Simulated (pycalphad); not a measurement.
All values are pycalphad results on the COST 507 light-alloy database (1999) (1 atm), not direct measurements. The database dates from 1999; later assessments differ in places, in temperatures and in the compounds included. Amounts are mole fractions of atoms.

Question: Give the equilibrium state of Mg-30.72Zn-8.594Cu (wt.%) at 152 °C.

Answer: hcp, fraction 0.712, with 1.2 Zn, <0.01 Cu wt.%; LAVES_C36, fraction 0.288, with 65.5 Zn, 18.7 Cu wt.%.

Question: Give the equilibrium state of Mg-30.72Zn-8.594Cu (wt.%) at 402 °C.

Answer: hcp, fraction 0.715, with 5.8 Zn, 0.01 Cu wt.%; LAVES_C36, fraction 0.260, with 63.6 Zn, 20.5 Cu wt.%; liquid, fraction 0.024, with 43.9 Zn, 3.8 Cu wt.%.

Database names, with the compositions (at.%) that they take in these runs: LAVES_C36: Zn 50-52 Mg 33 Cu 15-17.
